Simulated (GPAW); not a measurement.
# How the functional moves the magnetism of 1 ML Fe on Cu(111), fcc site, 2 substrate layers

Two starts of 1 ML Fe on Cu(111), fcc site, 2 substrate layers are run at each set of the functional. What moves?

Program: GPAW 26.7.0. Level of theory: several functionals; plane waves with GPAW's PAW setups, scalar-relativistic. Results are calculated unless marked as measured.

## (1) The structure

The cell holds 3 atoms: 2 Cu and 1 Fe. Cell: a = 2.556 Å, b = 2.556 Å, c = 18.152 Å, α = 90.0°, β = 90.0°, γ = 120.0°. pseudomorphic film on the substrate's lattice, hard-sphere layer spacings, unrelaxed, 14 A of vacuum. Vacuum lies along c.

As a file:

```cif
data_structure
_symmetry_space_group_name_H-M 'P 1'
_symmetry_Int_Tables_number 1
_cell_length_a 2.5562
_cell_length_b 2.5562
_cell_length_c 18.1520
_cell_angle_alpha 90.000
_cell_angle_beta 90.000
_cell_angle_gamma 120.000
_cell_volume 102.72
loop_
_atom_site_label
_atom_site_type_symbol
_atom_site_fract_x
_atom_site_fract_y
_atom_site_fract_z
_atom_site_occupancy
Cu1 Cu 0.00000 0.00000 0.38563 1
Cu2 Cu 0.66667 0.33333 0.50061 1
Fe3 Fe 0.33333 0.66667 0.61437 1
```

## (2) Set 1 (LDA), start ferro +

Each set takes another functional on the same cell and mesh.

The input, order1.py:

```python
import json
import numpy as np
from ase import Atoms
from ase.parallel import paropen, parprint
from gpaw import GPAW

atoms = Atoms(['Cu', 'Cu', 'Fe'],
    cell=[[2.556191, 0.0, 0.0],
         [-1.278096, 2.213726, 0.0],
         [0.0, 0.0, 18.15204]],
    scaled_positions=[[0.0, 0.0, 0.385632],
         [0.666667, 0.333333, 0.500612],
         [0.333333, 0.666667, 0.614368]],
    pbc=True,
    magmoms=[0.0, 0.0, 2.8])
atoms.calc = GPAW(mode={'name': 'pw', 'ecut': 550},
    xc='LDA',
    kpts={'size': (12, 12, 1), 'gamma': True},
    occupations={'name': 'fermi-dirac', 'width': 0.1},
    convergence={'density': 1e-05, 'energy': 1e-05},
    maxiter=200,
    symmetry={'tolerance': 1e-4},
    txt='order1.txt')
e = atoms.get_potential_energy(force_consistent=True)
res = {'free_energy': e, 'energy_sigma0': atoms.get_potential_energy(), 'fermi_energy': atoms.calc.get_fermi_level()}
res['moments'] = atoms.get_magnetic_moments().tolist()
res['total'] = atoms.get_magnetic_moment()
parprint('site moments (muB):', np.round(res['moments'], 3))
parprint(f"total moment: {res['total']:.3f} muB")
parprint(f'free energy: {e:.6f} eV')
atoms.calc.write('order1.gpw')
with paropen('results.json', 'w') as f:
    json.dump(res, f)
```

Launch:

```console
> OMP_NUM_THREADS=1 mpirun -n 4 gpaw python order1.py > order1.log
```

Numbers of over 12 decimals in the logs are rounded to 6 here.

Output:

```text
site moments (muB): [-0.022  0.03   2.402]
total moment: 2.446 muB
free energy: -17.467278 eV

--- order1.txt ---
Input parameters:
  mode=PW(ecut=550),
  convergence={'density': 1e-05, 'energy': 1e-05},
  kpts=MonkhorstPack(size=(12, 12, 1), gamma=True),
  maxiter=200,
  occupations=Occupations(name='fermi-dirac', width=0.1),
  symmetry=Symmetry(tolerance=0.0001),
  xc=XC(name='LDA')

Diagonalizing LCAO Hamiltonian
Converting LCAO to pw mode

        Fe

           Cu

       Cu

Atoms  # Å, Bohr magnetons
|   | symbol |         x |        y |         z |    initial magnetic moments |
|---|--------|-----------|----------|-----------|-----------------------------|
| 0 |     Cu |  0.000000 | 0.000000 |  7.000007 | ( 0.0000,  0.0000,  0.0000) |
| 1 |     Cu |  1.278097 | 0.737908 |  9.087129 | ( 0.0000,  0.0000,  0.0000) |
| 2 |     Fe | -0.000002 | 1.475818 | 11.152033 | ( 0.0000,  0.0000,  2.8000) |

Unit cell  # Å
| periodic |         x |        y |         z |   lengths |     angles |
|----------|-----------|----------|-----------|-----------|------------|
|      yes |  2.556191 | 0.000000 |  0.000000 |  2.556191 |  90.000000 |
|      yes | -1.278096 | 2.213726 |  0.000000 |  2.556191 |  90.000000 |
|      yes |  0.000000 | 0.000000 | 18.152040 | 18.152040 | 120.000014 |

Number of symmetries: 6

BZ-sampling:
  Number of BZ points: 144
  Number of IBZ points: 19

  Monkhorst-Pack size: [12, 12, 1]
  Monkhorst-Pack shift: [0.041667, 0.041667, 0.0]

Plane wave coefficients: 3075
Cutoff: 550.0 eV

Spin-components: 2 (collinear spins)
Bands:           24
Projectors:      18
Spin-degeneracy: 1
Datatype:        complex128

Parallelization:
  kpt:    4
  domain: 1
  band:   1

Density:
  Valence electrons: 30.0
  Components: 2
  Grid points: [ 14  14 100]
  Charge: 0.0  # |e|

Potential:
  Grid points: [ 14  14 100]

[... setups left out ...]
Reference energy: -124460.133466  # eV

eigensolver:
  PPCG
  Converge bands: occupied
  niter=2

density mixing:
  MSR1-Mixer
  Pratt-step length: 0.05
  Maximum mixing coefficient: 0.75
  Old densities: 10
  SVD Regularization: 0.005
  Good broyden scale: 1.0
  Trust region scale: 1.0
  Backstep threshold: 4.0
  History deletion threshold: 6.0
  Fourier metric: weight=20.0, sigma=0.015

occupation numbers:
  Fermi-Dirac:
    width: 0.1000  # eV

poisson solver:
  ecut: 4400.0  # eV

xc functional:
  name: None

convergence criteria:
- Maximum integral of absolute [dens]ity change: 1e-05 electrons / valence electron
- Maximum [total energy] change in last 3 cyles: 1e-05 eV / valence electron
- Maximum integral of absolute [eigenst]ate change: 4e-08 eV^2 / valence electron
maximum number of iterations: 200

SCF iterations
|iter     |      energy | eigst |  dens |  magmom |
|---------|-------------|-------|-------|---------|
|iter:   1|       0s |  -26.700648 | +0.52 |       |  +2.8036|
|iter:   2|       0s |  -36.615973 | -0.00 | -0.41 |  +2.6799|
|iter:   3|       1s |  -19.042394 | -0.40 | -0.50 |  +2.6771|
|iter:   4|       2s |  -18.083380 | -1.32 | -0.96 |  +2.7093|
|iter:   5|       2s |  -17.792013 | -1.46 | -1.05 |  +2.7011|
|iter:   6|       3s |  -17.517024 | -1.97 | -1.18 |  +2.6741|
|iter:   7|       4s |  -17.452173 | -1.89 | -1.39 |  +2.6280|
|iter:   8|       4s |  -17.437417 | -2.70 | -1.60 |  +2.5941|
|iter:   9|       5s |  -17.425703 | -2.70 | -1.72 |  +2.5258|
|iter:  10|       6s |  -17.425972 | -3.63 | -2.03 |  +2.4921|
|iter:  11|       6s |  -17.426337 | -3.66 | -2.19 |  +2.4480|
|iter:  12|       7s |  -17.427015 | -4.39 | -2.68 |  +2.4336|
|iter:  13|       8s |  -17.426740 | -4.67 | -2.91 |  +2.4342|
|iter:  14|       8s |  -17.426921c| -4.77 | -2.91 |  +2.4365|
|iter:  15|       9s |  -17.427349 | -4.63 | -3.20 |  +2.4404|
|iter:  16|       9s |  -17.427016 | -4.99 | -3.17 |  +2.4407|
|iter:  17|      10s |  -17.427014 | -5.99 | -3.58 |  +2.4433|
|iter:  18|      11s |  -17.426961c| -6.42 | -3.85 |  +2.4446|
|iter:  19|      11s |  -17.426982c| -6.99 | -4.00 |  +2.4454|
|iter:  20|      12s |  -17.426966c| -7.32 | -4.27 |  +2.4456|
|iter:  21|      13s |  -17.426967c| -7.77c| -4.81 |  +2.4456|
|iter:  22|      13s |  -17.426965c| -7.98c| -5.16c|  +2.4457|

Converged in 22 steps
Energy contributions relative to reference atoms: (reference = -124460.133466)

Energy contributions:
  Kinetic:         -20.187655
  Coulomb:          15.426918
  Zero:              0.016341
  External:          0.000000
  Xc:              -12.642256
  Entropy:          -0.080626
  Spinorbit:         0.000000
  ----------------------------
  Free energy:     -17.467278
  Extrapolated:    -17.426965

dipole moment: (-3.138262, -4.631941, -0.018840)  # |e|*Ang

Total magnetic moment: (0.000000, 0.000000, 2.445664)

Local magnetic moments
|        x |        y |         z |
|----------|----------|-----------|
| 0.000000 | 0.000000 | -0.022337 |  # Cu   0
| 0.000000 | 0.000000 |  0.030207 |  # Cu   1
| 0.000000 | 0.000000 |  2.402469 |  # Fe   2

Fermi level: -0.440
Eigenvalues  # (at kpt = [-0.000, -0.000, 0.000])
| band index |      eig [eV] | occ [0-1] |      eig [eV] | occ [0-1] |
|------------|---------------|-----------|---------------|-----------|
|          0 |        -9.063 |     1.000 |        -9.026 |     1.000 |
|        ... |               |           |               |           |
|          9 |        -2.883 |     1.000 |        -2.747 |     1.000 |
|         10 |        -2.883 |     1.000 |        -2.455 |     1.000 |
|         11 |        -2.359 |     1.000 |        -2.258 |     1.000 |
|         12 |        -2.359 |     1.000 |        -2.258 |     1.000 |
|         13 |        -2.226 |     1.000 |        -0.994 |     0.996 |
|         14 |        -2.226 |     1.000 |        -0.355 |     0.300 |
|         15 |        -1.899 |     1.000 |        -0.343 |     0.275 |
|         16 |        -1.430 |     1.000 |        -0.343 |     0.275 |
|         17 |        -1.430 |     1.000 |         1.019 |     0.000 |
|         18 |        -0.528 |     0.707 |         1.019 |     0.000 |
|         19 |         4.063 |     0.000 |         4.136 |     0.000 |
|         20 |         4.764 |     0.000 |         4.805 |     0.000 |
|         21 |         5.410 |     0.000 |         5.512 |     0.000 |
|         22 |         7.574 |     0.000 |         7.647 |     0.000 |
|         23 |         7.704 |     0.000 |         8.007 |     0.000 |

No gap
No difference between direct/indirect transitions
```

Wall time 18 s (4 MPI ranks of Intel Xeon Platinum 8488C (Sapphire Rapids), shared host); peak memory 0.83 GiB.

Spin moment in the augmentation sphere by atom:

| atom | spin moment in the augmentation sphere (μB) |
| --- | --- |
| Cu1 | -0.02 |
| Cu2 | 0.03 |
| Fe3 | 2.40 |

Read from the output:

```yaml
magnetization: 2.446 μB
final_state: ferromagnetic
```

After 22 cycles the largest moment stands at 2.40 μB.

## (3) Set 1 (LDA), start antiferro q=(0,1/2,0) +-

The second start gives the energy difference between the two end states, the quantity that is followed from set to set. Its q is in fractions of the reciprocal vectors of the first run's cell.

The input, order2.py:

```python
import json
import numpy as np
from ase import Atoms
from ase.parallel import paropen, parprint
from gpaw import GPAW

atoms = Atoms(['Cu', 'Cu', 'Cu', 'Cu', 'Fe', 'Fe'],
    cell=[[2.556191, 0.0, 0.0],
         [-2.556192, 4.427452, 0.0],
         [0.0, 0.0, 18.15204]],
    scaled_positions=[[0.0, 0.0, 0.385632],
         [0.0, 0.5, 0.385632],
         [0.666667, 0.1666665, 0.500612],
         [0.666667, 0.6666665, 0.500612],
         [0.333333, 0.3333335, 0.614368],
         [0.333333, 0.8333335, 0.614368]],
    pbc=True,
    magmoms=[0.0, 0.0, 0.0, 0.0, 2.8, -2.8])
atoms.calc = GPAW(mode={'name': 'pw', 'ecut': 550},
    xc='LDA',
    kpts={'size': (12, 6, 1), 'gamma': True},
    occupations={'name': 'fermi-dirac', 'width': 0.1},
    convergence={'density': 1e-05, 'energy': 1e-05},
    maxiter=200,
    symmetry={'tolerance': 1e-4},
    txt='order2.txt')
e = atoms.get_potential_energy(force_consistent=True)
res = {'free_energy': e, 'energy_sigma0': atoms.get_potential_energy(), 'fermi_energy': atoms.calc.get_fermi_level()}
res['moments'] = atoms.get_magnetic_moments().tolist()
res['total'] = atoms.get_magnetic_moment()
parprint('site moments (muB):', np.round(res['moments'], 3))
parprint(f"total moment: {res['total']:.3f} muB")
parprint(f'free energy: {e:.6f} eV')
atoms.calc.write('order2.gpw')
with paropen('results.json', 'w') as f:
    json.dump(res, f)
```

Launch:

```console
> OMP_NUM_THREADS=1 mpirun -n 4 gpaw python order2.py > order2.log
```

Output:

```text
site moments (muB): [ 2.000e-03 -2.000e-03  2.300e-02 -2.300e-02  2.332e+00 -2.332e+00]
total moment: 0.000 muB
free energy: -34.748355 eV

--- order2.txt ---
Input parameters:
  mode=PW(ecut=550),
  convergence={'density': 1e-05, 'energy': 1e-05},
  kpts=MonkhorstPack(size=(12, 6, 1), gamma=True),
  maxiter=200,
  occupations=Occupations(name='fermi-dirac', width=0.1),
  symmetry=Symmetry(tolerance=0.0001),
  xc=XC(name='LDA')

Diagonalizing LCAO Hamiltonian
Converting LCAO to pw mode

          Fe
           Fe

            Cu
              Cu

         Cu
          Cu

Atoms  # Å, Bohr magnetons
|   | symbol |         x |        y |         z |    initial magnetic moments |
|---|--------|-----------|----------|-----------|-----------------------------|
| 0 |     Cu |  0.000000 | 0.000000 |  7.000007 | ( 0.0000,  0.0000,  0.0000) |
| 1 |     Cu | -1.278096 | 2.213726 |  7.000007 | ( 0.0000,  0.0000,  0.0000) |
| 2 |     Cu |  1.278097 | 0.737908 |  9.087129 | ( 0.0000,  0.0000,  0.0000) |
| 3 |     Cu |  0.000001 | 2.951634 |  9.087129 | ( 0.0000,  0.0000,  0.0000) |
| 4 |     Fe | -0.000002 | 1.475818 | 11.152033 | ( 0.0000,  0.0000,  2.8000) |
| 5 |     Fe | -1.278098 | 3.689544 | 11.152033 | ( 0.0000,  0.0000, -2.8000) |

Number of symmetries: 1

BZ-sampling:
  Number of BZ points: 72
  Number of IBZ points: 38

  Monkhorst-Pack size: [12, 6, 1]
  Monkhorst-Pack shift: [0.041667, 0.083333, 0.0]

Plane wave coefficients: 6070
Cutoff: 550.0 eV

Spin-components: 2 (collinear spins)
Bands:           40
Projectors:      36
Spin-degeneracy: 1
Datatype:        complex128

Parallelization:
  kpt:    4
  domain: 1
[...]
|iter:  23|     100s |  -34.652056c| -7.42c| -5.08c|  +0.0000|

Converged in 23 steps
Energy contributions relative to reference atoms: (reference = -248920.266931)

Energy contributions:
  Kinetic:         -43.334813
  Coulomb:          33.249061
  Zero:              0.036145
  External:          0.000000
  Xc:              -24.506151
  Entropy:          -0.192598
  Spinorbit:         0.000000
  ----------------------------
  Free energy:     -34.748355
  Extrapolated:    -34.652056

dipole moment: (-6.291223, -9.266642, -0.020868)  # |e|*Ang

Total magnetic moment: (0.000000, 0.000000, 0.000002)

Local magnetic moments
|        x |        y |         z |
|----------|----------|-----------|
| 0.000000 | 0.000000 |  0.002093 |  # Cu   0
| 0.000000 | 0.000000 | -0.002094 |  # Cu   1
| 0.000000 | 0.000000 |  0.023160 |  # Cu   2
| 0.000000 | 0.000000 | -0.023160 |  # Cu   3
| 0.000000 | 0.000000 |  2.331894 |  # Fe   4
| 0.000000 | 0.000000 | -2.331895 |  # Fe   5

Fermi level: -0.424
Eigenvalues  # (at kpt = [-0.000, 0.000, 0.000])
| band index |      eig [eV] | occ [0-1] |      eig [eV] | occ [0-1] |
|------------|---------------|-----------|---------------|-----------|
|          0 |        -8.969 |     1.000 |        -8.969 |     1.000 |
|        ... |               |           |               |           |
|         23 |        -2.112 |     1.000 |        -2.112 |     1.000 |
|         24 |        -1.997 |     1.000 |        -1.997 |     1.000 |
|         25 |        -1.889 |     1.000 |        -1.889 |     1.000 |
|         26 |        -1.791 |     1.000 |        -1.791 |     1.000 |
[...]
|         36 |         1.737 |     0.000 |         1.737 |     0.000 |
|         37 |         4.110 |     0.000 |         4.110 |     0.000 |
|         38 |         4.507 |     0.000 |         4.507 |     0.000 |
|         39 |         4.775 |     0.000 |         4.775 |     0.000 |

No gap
No difference between direct/indirect transitions
```

It took 1.8 min on 4 MPI ranks; peak memory 1.4 GiB.

Spin moment in the augmentation sphere by atom:

| atom | spin moment in the augmentation sphere (μB) |
| --- | --- |
| Cu1 | 0.00 |
| Cu2 | 0.00 |
| Cu3 | 0.02 |
| Cu4 | -0.02 |
| Fe5 | 2.33 |
| Fe6 | -2.33 |

Numbers from this step:

```yaml
magnetization: 0 μB
final_state: antiferromagnetic
```

This start lies +93.1 meV a seeded atom from the first; its largest moment is 2.33 μB.

## (4) Set 2 (revPBE), start ferro +

order1.py is the script of step 2 with these lines changed:

```diff
@@ -16,3 +16,3 @@
 atoms.calc = GPAW(mode={'name': 'pw', 'ecut': 550},
-    xc='LDA',
+    xc='revPBE',
     kpts={'size': (12, 12, 1), 'gamma': True},
```

Launch:

```console
> OMP_NUM_THREADS=1 mpirun -n 4 gpaw python order1.py > order1.log
```

Output:

```text
site moments (muB): [-0.022  0.029  2.586]
total moment: 2.572 muB
free energy: -13.857282 eV

--- order1.txt ---
Input parameters:
  mode=PW(ecut=550),
  convergence={'density': 1e-05, 'energy': 1e-05},
  kpts=MonkhorstPack(size=(12, 12, 1), gamma=True),
  maxiter=200,
  occupations=Occupations(name='fermi-dirac', width=0.1),
  symmetry=Symmetry(tolerance=0.0001),
  xc=XC(name='revPBE')

Diagonalizing LCAO Hamiltonian
[...]
|         11 |        -1.952 |     1.000 |        -1.724 |     1.000 |
|         12 |        -1.952 |     1.000 |        -1.724 |     1.000 |
[...]
|         20 |         4.818 |     0.000 |         4.811 |     0.000 |
|         21 |         5.585 |     0.000 |         5.706 |     0.000 |
|         22 |         7.791 |     0.000 |         7.808 |     0.000 |
|         23 |         8.024 |     0.000 |         8.184 |     0.000 |

No gap
No difference between direct/indirect transitions

[key lines of the parts left out:]
Free energy:     -13.857282
Converged in 23 steps
dipole moment: (-3.129844, -4.589326, -0.018070)  # |e|*Ang
Fermi level: 0.102
```

Run time: 19 s. Hardware: 4 MPI ranks; peak memory 0.86 GiB; 76 s of CPU time.

Read from the output:

```yaml
magnetization: 2.572 μB
final_state: ferromagnetic
largest_moment: 2.586 μB
```

The largest moment moves by +0.18 μB from set 1, at 1.1 times its CPU time.

## (5) Set 2 (revPBE), start antiferro q=(0,1/2,0) +-

order2.py is the script of step 3 with these lines changed:

```diff
@@ -19,3 +19,3 @@
 atoms.calc = GPAW(mode={'name': 'pw', 'ecut': 550},
-    xc='LDA',
+    xc='revPBE',
     kpts={'size': (12, 6, 1), 'gamma': True},
```

Launch:

```console
> OMP_NUM_THREADS=1 mpirun -n 4 gpaw python order2.py > order2.log
```

Output:

```text
site moments (muB): [ 2.000e-03 -2.000e-03  2.600e-02 -2.600e-02  2.512e+00 -2.512e+00]
total moment: -0.000 muB
free energy: -27.528543 eV

--- order2.txt ---
Input parameters:
  mode=PW(ecut=550),
  convergence={'density': 1e-05, 'energy': 1e-05},
  kpts=MonkhorstPack(size=(12, 6, 1), gamma=True),
  maxiter=200,
  occupations=Occupations(name='fermi-dirac', width=0.1),
  symmetry=Symmetry(tolerance=0.0001),
[...]
|         25 |        -1.468 |     1.000 |        -1.468 |     1.000 |
|         26 |        -1.327 |     1.000 |        -1.327 |     1.000 |
[...]
|         36 |         2.210 |     0.000 |         2.210 |     0.000 |
|         37 |         4.177 |     0.000 |         4.177 |     0.000 |
|         38 |         4.794 |     0.000 |         4.794 |     0.000 |
|         39 |         5.088 |     0.000 |         5.088 |     0.000 |

No gap
No difference between direct/indirect transitions

[key lines of the parts left out:]
Free energy:     -27.528543
Converged in 25 steps
dipole moment: (-6.268323, -9.186911, -0.018657)  # |e|*Ang
Fermi level: 0.118
```

Run time: 2 min. Hardware: 4 MPI ranks; peak memory 1.4 GiB.

Read from the output:

| Item | Value |
| --- | --- |
| magnetization | 0 μB |
| final state | antiferromagnetic |
| largest moment | 2.512 μB |

This start lies +93.0 meV a seeded atom from the first, a change of -0.1 meV since set 1; its largest moment is 2.51 μB.

## (6) Set 3 (PBE), start ferro +

order1.py is the script of step 4 with these lines changed:

```diff
@@ -16,3 +16,3 @@
 atoms.calc = GPAW(mode={'name': 'pw', 'ecut': 550},
-    xc='revPBE',
+    xc='PBE',
     kpts={'size': (12, 12, 1), 'gamma': True},
```

Launch:

```console
> OMP_NUM_THREADS=1 mpirun -n 4 gpaw python order1.py > order1.log
```

Output:

```text
site moments (muB): [-0.023  0.029  2.548]
total moment: 2.541 muB
free energy: -14.909351 eV

--- order1.txt ---
Input parameters:
  mode=PW(ecut=550),
  convergence={'density': 1e-05, 'energy': 1e-05},
  kpts=MonkhorstPack(size=(12, 12, 1), gamma=True),
  maxiter=200,
  occupations=Occupations(name='fermi-dirac', width=0.1),
  symmetry=Symmetry(tolerance=0.0001),
  xc=XC(name='PBE')

Diagonalizing LCAO Hamiltonian
[...]
|         11 |        -2.051 |     1.000 |        -1.853 |     1.000 |
|         12 |        -2.051 |     1.000 |        -1.853 |     1.000 |
[...]
|         20 |         4.854 |     0.000 |         4.841 |     0.000 |
|         21 |         5.556 |     0.000 |         5.669 |     0.000 |
|         22 |         7.768 |     0.000 |         7.783 |     0.000 |
|         23 |         8.008 |     0.000 |         8.163 |     0.000 |

No gap
No difference between direct/indirect transitions

[key lines of the parts left out:]
Free energy:     -14.909351
Converged in 22 steps
dipole moment: (-3.132430, -4.601237, -0.018180)  # |e|*Ang
Fermi level: -0.034
```

Wall time 19 s (4 MPI ranks); peak memory 0.86 GiB.

Numbers from this step:

| Item | Value |
| --- | --- |
| magnetization | 2.541 μB |
| final state | ferromagnetic |
| largest moment | 2.548 μB |

The largest moment moves by -0.04 μB from set 2, at 0.97 times its CPU time.

(Continued in part 2 of 2.)

[Logs and program files are shortened in this print: banners, set-up blocks, solver, clock and traceback lines can be left out without a mark of their own.]

[Logs are printed without paths, hosts, clocks, repeated set-up lines and the standing remarks that a program may print on its own settings, such as how far it seeks lower states.]

[Hosts, paths, dates, database ids (printed as entryN), source tags and the programs' standing remarks are cut or masked in the printed files.]

[Where a cell is said to come from a database of computed structures, the database is the Materials Project.]
